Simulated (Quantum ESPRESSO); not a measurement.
```yaml
crystal:
  lattice:
    - [0.00000, 5.98474, 5.98474]
    - [5.98474, 0.00000, 5.98474]
    - [5.98474, 5.98474, 0.00000]
  atoms:
    - { symbol: Cs, position: [0.75000, 0.75000, 0.75000] }
    - { symbol: Cs, position: [0.25000, 0.25000, 0.25000] }
    - { symbol: Tl, position: [0.50000, 0.50000, 0.50000] }
    - { symbol: Sb, position: [0.00000, 0.00000, 0.00000] }
    - { symbol: Br, position: [0.76448, 0.23552, 0.23552] }
    - { symbol: Br, position: [0.23552, 0.76448, 0.76448] }
    - { symbol: Br, position: [0.23552, 0.76448, 0.23552] }
    - { symbol: Br, position: [0.76448, 0.23552, 0.76448] }
    - { symbol: Br, position: [0.23552, 0.23552, 0.76448] }
    - { symbol: Br, position: [0.76448, 0.76448, 0.23552] }
```
The geometry is a computed Materials Project entry, not a measured one. It is Cs2TlSbBr6 in Fm-3m; whether this form has been observed was not checked. Stability against distortions was not tested.

A lattice sum over point charges, one formal value an element (Cs +1, Tl +1, Sb +3, Br -1), with no Sternheimer factor, costs far less than a self-consistent run. Taken along the main axis of each site's self-consistent tensor, it gives:

```csv
site,"V along that axis, point charges (a.u.)"
"Br (atoms 5, 6, 7, 8, 9, 10)",0.034
```

Q: How do the values of a PBE PAW density (pw.x of a modified build of Quantum ESPRESSO, JTH datasets) with the all-electron reconstruction of Petrilli and co-workers compare?

A: 
```tsv
site	Vzz, PAW (a.u.)	PAW over point charges
Br	2.712	79
```
  Cores are frozen. Against all-electron runs on small test molecules, this scheme's |Vzz| missed by −5 % on Br.
